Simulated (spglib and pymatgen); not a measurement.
YbSmSe₃: a form to analyse

```
CELL_PARAMETERS angstrom
      2.03701    -7.21750     0.00000
      2.03701     7.21750     0.00000
      0.00000     0.00000     9.26056
ATOMIC_POSITIONS crystal
  Yb 0.00000 0.00000 0.00000
  Yb 0.00000 0.00000 0.50000
  Sm 0.24830 0.75170 0.75000
  Sm 0.75170 0.24830 0.25000
  Se 0.11128 0.88872 0.25000
  Se 0.88872 0.11128 0.75000
  Se 0.64278 0.35722 0.57605
  Se 0.35722 0.64278 0.42395
  Se 0.35722 0.64278 0.07605
  Se 0.64278 0.35722 0.92395
```

**Question.** Convert this structure to an XYZ file.

**Answer.** 
```xyz
10
Lattice="2.0370 -7.2175 0.0000 2.0370 7.2175 0.0000 0.0000 0.0000 9.2606" Properties=species:S:1:pos:R:3 pbc="T T T"
Yb     0.0000     0.0000     0.0000
Yb     0.0000     0.0000     4.6303
Sm     2.0370     3.6333     6.9454
Sm     2.0370    -3.6333     2.3151
Se     2.0370     5.6112     2.3151
Se     2.0370    -5.6112     6.9454
Se     2.0370    -2.0610     5.3345
Se     2.0370     2.0610     3.9260
Se     2.0370     2.0610     0.7043
Se     2.0370    -2.0610     8.5563
```

The structure is the DFT-relaxed one (GGA, GGA+U or r2SCAN) of Materials Project entry mp-11788. By spglib and pymatgen, symprec 0.01 Å.
